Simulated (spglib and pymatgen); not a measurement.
Total pair distribution g(r) of the ideal crystal, all pairs weighted alike, broadened by a Gaussian of σ = 0.08 Å:

(r (Å), g(r)): (0.7, 0.00); (0.8, 0.10); (0.9, 1.09); (1.0, 2.54); (1.1, 1.29); (1.2, 0.26); (1.3, 0.49); (1.4, 0.95); (1.5, 1.95); (1.6, 1.56); (1.7, 0.33); (1.8, 0.02); (1.9, 0.00); (2.0, 0.05); (2.1, 0.26); (2.2, 0.34); (2.3, 0.29); (2.4, 0.72); (2.5, 1.42); (2.6, 1.54); (2.7, 1.29); (2.8, 1.12); (2.9, 0.91); (3.0, 0.96); (3.1, 1.11); (3.2, 1.10); (3.3, 1.58); (3.4, 1.81); (3.5, 1.47); (3.6, 1.09); (3.7, 0.88); (3.8, 0.61); (3.9, 0.79); (4.0, 1.03); (4.1, 0.98); (4.2, 0.93); (4.3, 0.88); (4.4, 0.89); (4.5, 0.89); (4.6, 0.89); (4.7, 1.01); (4.8, 0.93); (4.9, 0.99); (5.0, 0.84); (5.1, 0.64); (5.2, 0.83); (5.3, 1.15); (5.4, 1.14); (5.5, 1.02); (5.6, 1.02); (5.7, 1.07); (5.8, 0.99); (5.9, 0.92); (6.0, 0.87)

Q: Which structure gives this pair distribution?
A) KPH3O4F, P2₁/c (No. 14), a = 6.3768 Å, b = 7.4983 Å, c = 9.3719 Å, α = γ = 90.00°, β = 101.21°
B) KSmP3HO10, P-1 (No. 2), a = 7.0410 Å, b = 7.8192 Å, c = 8.6690 Å, α = 73.73°, β = 73.58°, γ = 82.56°
C) Fe2PHO3F2, Pnma (No. 62), a = 7.4545 Å, b = 10.1606 Å, c = 5.6149 Å, α = β = γ = 90.00°
D) KPHNO2, R-3, hexagonal axes (No. 148), a = b = 12.8986 Å, c = 10.2662 Å, α = β = 90.00°, γ = 120.00°

A: A, KPH3O4F, P2₁/c (No. 14), a = 6.3768 Å, b = 7.4983 Å, c = 9.3719 Å, α = γ = 90.00°, β = 101.21°

Other candidates: KPHNO2, DFT-relaxed, Materials Project mp-23942; Fe2PHO3F2, DFT-relaxed, Materials Project mp-1202411; KSmP3HO10, DFT-relaxed, Materials Project mp-542266.

Coordinates from mp-24214 of the Materials Project (computed, not measured). (spglib and pymatgen; tolerance 0.01 Å.)
